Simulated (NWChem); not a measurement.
Molecule: C$_{2}$H$_{4}$F$_{2}$Si; SMILES C=C[SiH](F)F

```xyz
9

Si    -0.0395     0.4815    -0.3897
F      1.5173     0.4787     0.0491
F     -0.8013     1.5337     0.5721
C     -0.7001    -1.2217    -0.1358
C      0.0815    -2.2133     0.3096
H     -0.1365     1.0089    -1.7698
H     -1.7541    -1.4340    -0.3564
H      1.1388    -2.0474     0.5427
H     -0.2985    -3.2294     0.4631
```
Atoms are numbered in this order, from 1.

Results from NWChem. Geometry optimised at PBE0/def2-SVP; all other runs use it. 

| quantity | level | value |
|---|---|---|
| isotropic polarisability (bohr³), static | PBE0/def2-SVPD | 48.5 |
| dipole in solution (D) in n-hexane | PBE0/def2-SVP, SMD | 2.48 |
| vertical ionisation energy, ΔSCF (eV) | PBE/def2-SVP | 10.72 |
| vertical, lowest excitation, singlet (eV) | PBE0/def2-SVPD, TDA | 6.61 |
| dipole (D) | PBE0/def2-SVP | 2.28 |
| highest harmonic frequency (cm⁻¹) | PBE0/def2-SVP | 3250 |
